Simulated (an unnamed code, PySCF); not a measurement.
Gas-phase reaction in SMILES: CC(C)CN -> CC(C)C[NH] + H atom (the H-N bond at the site shown breaks; other sites are not compared here)
Each molecule is optimised on its own at B3LYP-D3(BJ)/def2-TZVP (unnamed code), one conformer each, not searched for the lowest. Frequencies are from the unnamed code or PySCF.

Quantity: bond dissociation energy (0 K, with B3LYP-D3(BJ) harmonic zero-point energies), in eV. Correlated levels leave the core frozen unless marked. Open shells are spin-unrestricted. No spin-orbit coupling. No relativistic terms. CBS(X,Y): correlation extrapolated as X^-3; Hartree-Fock from the larger set.

CCSD(T)/CBS(cc-pVTZ,cc-pVQZ) (unnamed code) gives 4.25 eV.

Q: Another calculation gave 4.11 eV. Which level was it?
A) r2SCAN0/def2-TZVPD (unnamed code)
B) SVWN5/def2-TZVPD (unnamed code)
C) B2GP-PLYP/def2-TZVPD (unnamed code)

A: C, B2GP-PLYP/def2-TZVPD (unnamed code). The others give 3.95 (r2SCAN0), 4.64 (SVWN5) eV.
